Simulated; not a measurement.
Another site gives an ion 0.60 eV lower (`C=[C-]C=O`) at the level frozen-core CCSD(T)/aug-cc-pVTZ // B3LYP-D3(BJ)/def2-TZVPD.

The numbers are results of an electronic-structure code with frozen-core CCSD(T)/aug-cc-pVTZ // B3LYP-D3(BJ)/def2-TZVPD, not measurements. The geometry is that of the parent before the electron was removed.

Input for the program:
```yaml
crystal:
  periodic: [false, false, false]
  atoms:
    - { symbol: C, position_ang: [-0.982371, -0.257612, -0.537028] }
    - { symbol: C, position_ang: [0.142562, 0.488848, -0.681285] }
    - { symbol: C, position_ang: [1.500948, 0.101201, -0.250428] }
    - { symbol: O, position_ang: [2.189541, -0.756173, -0.803343] }
    - { symbol: H, position_ang: [-1.978221, 0.176307, -0.541723] }
    - { symbol: H, position_ang: [-0.915486, -1.311126, -0.282857] }
    - { symbol: H, position_ang: [0.043011, 1.558546, -0.872958] }
basis:
  gaussian: { orbitals: aug-cc-pVTZ }
correlation:
  method: ccsd_t
magnetization:
  spin_polarized: true
  initial_magnetization: 1
```

Output:

```
Functional definition: HF
1481 factors; integrals over basis functions are off by at most 9.4e-4 eV
mean field evaluation 1: about -5171.5906 eV, gradient 2.7e1 eV
mean field evaluation 2: about -5171.5917 eV, gradient 2.7e1 eV
mean field evaluation 4: about -5175.1930 eV, gradient 4.5e0 eV
mean field evaluation 8: about -5175.4244 eV, gradient 3.9e-1 eV
mean field evaluation 16: about -5175.4858 eV, gradient 4.1e-2 eV
mean field evaluation 32: about -5175.4450 eV, gradient 3.5e-1 eV
mean field evaluation 64: about -5169.5529 eV, gradient 2.3e1 eV
mean field -5175.48600505 eV, -190.1956026150 hartree, gradient 5.9e-6 eV, S^2 0.982909; 3 other end points of the search recorded, 0 dependent functions left out
4 core orbitals not correlated
reference -5175.48600505 eV, -190.1956026150 hartree; 11, 10 occupied and 238, 239 virtual orbitals, 1481 factors
second order -18.55147181 eV of doubles, -0.00000000 eV of singles
cycle   1  -18.41480629 eV  change    1.4e-1 eV  update   1.4e-1
cycle   2  -19.04918348 eV  change   -6.3e-1 eV  update   5.6e-2
cycle   3  -19.32271441 eV  change   -2.7e-1 eV  update   4.4e-2
cycle   4  -19.35960572 eV  change   -3.7e-2 eV  update   2.4e-2
cycle   5  -19.38398151 eV  change   -2.4e-2 eV  update   1.4e-2
cycle   6  -19.39250225 eV  change   -8.5e-3 eV  update   5.2e-3
cycle   7  -19.39520025 eV  change   -2.7e-3 eV  update   2.8e-3
cycle   8  -19.39635430 eV  change   -1.2e-3 eV  update   1.3e-3
cycle   9  -19.39649669 eV  change   -1.4e-4 eV  update   6.5e-4
cycle  10  -19.39613519 eV  change    3.6e-4 eV  update   3.7e-4
cycle  11  -19.39634124 eV  change   -2.1e-4 eV  update   1.7e-4
cycle  12  -19.39642827 eV  change   -8.7e-5 eV  update   7.9e-5
cycle  13  -19.39646280 eV  change   -3.5e-5 eV  update   3.8e-5
cycle  14  -19.39647408 eV  change   -1.1e-5 eV  update   2.0e-5
perturbative correction -1.00446513 eV, -0.0369134126 hartree
Total energy: -5195.88694425 eV, -190.9453233026 hartree
```

Cost: about 80 core-minutes (a rough figure).
